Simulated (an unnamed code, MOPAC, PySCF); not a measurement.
Dissociation curve of SiB (cation, charge +1), lowest triplet found (which spin is the ground state isn't settled by this scan).

FCI = full CI/aug-cc-pVDZ, frozen core (unnamed code); MRCISD+Q = FIC MRCISD+Q on CASSCF(6,8)/aug-cc-pVDZ, frozen core (unnamed code); PM6, unrestricted, heats of formation (MOPAC); UHF/3-21G = unrestricted Hartree-Fock/3-21G (PySCF); UKS-B3LYP/LANL2DZ = PySCF with unrestricted B3LYP/LANL2DZ, with its core potentials past Ne.

Minimum and curvature come from a quartic fit to the scan points round the minimum, the wavenumber from the most abundant isotopes. The energy at the longest distance isn't given for restricted levels, nor where a curve turns over.

| method | R at the minimum / Å | force constant / mdyn Å⁻¹ | E(6.69 Å) − E(min) / kcal/mol | harmonic wavenumber / cm⁻¹ |
|---|---|---|---|---|
| FCI | 2.163 | 1.08 | 50.9 | 482 |
| MRCISD+Q | 2.173 | 1.10 | 51.2 | 486 |
| PM6 | 2.300 | 2.77 | 19.8 | 771 |
| UHF/3-21G | 2.469 | 0.261 | 40.2 | 237 |
| UKS-B3LYP/LANL2DZ | 2.183 | 0.949 | 29.8 | 452 |

The scan ran from 1.41 to 6.69 Å; beyond the distances shown full CI changes its symmetry label. The unrestricted determinant behind UHF/3-21G is spin-contaminated at 2.04 Å (<S²> up to 2.1, against 2.00 for a pure triplet).
